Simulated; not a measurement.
alpha-Al2O3(0001), fully hydroxylated, 3 oxygen layers, surface cell 8.3 x 8.3 Å, 1x1x1 k points. Geometries come from PBE-D3(BJ) (plane waves to 420 eV, PAW). The slab states are spin-polarised. Energies are electronic; tops by NEB or saddle search, between local minima that need not be the lowest, on an unconverged cell and mesh. The saddle order is not shown.

Consider this step: CH3 abstracts the H of a surface OH group.

The other functionals are single points on the PBE-D3(BJ) start, top and end, without a dispersion term unless named (r2SCAN at 500 eV).

```csv
functional,barrier (eV),reaction energy (eV)
PBE-D3(BJ),0.49,0.22
PBE,?,?
RPBE,0.59,0.03
PBEsol,0.43,0.26
LDA,0.31,0.36
r2SCAN,0.69,0.31
"PBE-D3(BJ), denser k mesh",?,0.29
```

**Question.** What belongs in the gaps?

**Answer.** 
- PBE, barrier (eV): 0.51
- PBE, reaction energy (eV): 0.13
- PBE-D3(BJ), denser k mesh, barrier (eV): 0.50

The cell's magnetic moment is 1.0 μB at the start and 1.0 μB at the end.
